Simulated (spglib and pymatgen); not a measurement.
Film: YZnSi, P-6m2 (No. 187), a = b = 4.0818 Å, c = 4.0715 Å, α = β = 90.00°, γ = 120.00°.

Substrate: Si, Fd-3m, origin choice 1 (No. 227), a = b = c = 5.4437 Å, α = β = γ = 90.00°; face (001).

Task: How well do low-index faces of YZnSi match Si (001)? Give a small common cell within about 3 % in length and 1 % in angle.

Result: Several could match; the one computed here: lattice matching after Zur and McGill, cells up to 250 Å², about 3 % in length and 1 % in angle, strain as put on the film; geometry alone, chemistry at the interface ignored.

| film face | film meshes | substrate meshes | area (Å²) | side 1 (Å) | side 2 (Å) | angle (°) | strain 1 (%) | strain 2 (%) |
|---|---|---|---|---|---|---|---|---|
| (001) | 15 | 15 | 222.3 | 12.17 | 19.25 | 71.6 | -0.6 | +2.9 |
| (100) | 8 | 9 | 133.4 | 11.55 | 11.55 | 90.0 | +0.2 | +0.2 |
| (110) | none | – | – | – | – | – | – | – |
| (101) | 8 | 12 | 177.8 | 10.89 | 16.33 | 90.0 | +1.0 | +0.0 |

Si: The structure is the DFT-relaxed one (GGA, GGA+U or r2SCAN) of Materials Project entry mp-149.

Coordinates from mp-1215676 of the Materials Project (computed, not measured). By spglib and pymatgen, symprec 0.01 Å.
